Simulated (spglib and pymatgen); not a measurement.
The cell below is in an arbitrary setting: basis, origin, orientation and order of atoms are not standard.

```xyz
32
Lattice="15.6416 -5.2617 -15.9647 2.2665 -5.4259 -10.6598 15.0201 0.0612 -17.3669" Properties=species:S:1:pos:R:3 pbc="T T T"
Cu    15.7827    -7.1420   -25.4213
Cu    20.6025    -5.3075   -22.0072
Cu     7.0993    -4.1158   -11.4986
Cu    22.4964    -7.4131   -30.7612
Cu    13.8888    -5.0363   -16.6674
Cu    13.6444    -3.0719   -19.9653
K     19.5209    -4.9727   -25.9077
K     10.1265    -7.1276   -18.9820
K     10.3718    -3.5938   -15.7319
K     26.2587    -5.3218   -28.4466
K     16.8644    -7.4767   -21.5209
K     17.0594    -3.5118   -18.3844
S     12.4642    -4.3216   -18.3825
S     30.3939    -6.4584   -35.0449
S      8.2794    -2.8661   -13.0814
S     21.8420    -4.1572   -23.6260
S     16.7400    -5.3018   -24.3770
S     12.9952    -7.5512   -20.3144
S      8.6615    -6.3898   -15.0813
S     27.7237    -6.0596   -32.3472
S     19.0927    -3.7339   -21.1682
S     12.2767    -2.8664   -13.1428
S     21.0115    -5.9298   -29.7506
S     15.1926    -4.5661   -20.8875
S      4.0036    -1.8859    -7.0869
S     17.2925    -8.7155   -26.2604
S     21.1926    -7.8833   -26.5411
S     23.3900    -4.8982   -27.1141
Ta    16.0620    -9.7870   -24.6374
Ta    20.3232    -2.6624   -22.7911
Ta    13.9869    -5.7530   -19.3462
Ta    22.3983    -6.6964   -28.0824
```

Question: Reduce this cell to its standard setting and name the space group.

Answer: Monoclinic, point group 2/m, Pearson symbol mS64; the primitive cell holds 32 atoms. Sites, in one of the equivalent choices of origin:

Space group C2/c (No. 15); a = 23.710 Å, b = 5.539 Å, c = 14.390 Å, α = 90.00°, β = 120.26°, γ = 90.00°

```
atom  site  symmetry       x       y       z
----  ----  --------  ------  ------  ------
K       8f         1  0.1939  0.4595  0.0964
K       4a        -1  0.0000  0.0000  0.0000
Ta      8f         1  0.3750  0.2174  0.2206
Cu      4e         2  0.0000  0.7213  0.2500
Cu      8f         1  0.1217  0.2177  0.2808
S       8f         1  0.4103  0.4525  0.1280
S       8f         1  0.0387  0.4801  0.1615
S       8f         1  0.1556  0.0307  0.6865
S       8f         1  0.2914  0.0302  0.6105
```

The structure is the DFT-relaxed one (GGA, GGA+U or r2SCAN) of Materials Project entry mp-1197797. Analysis: spglib and pymatgen, 0.01 Å.
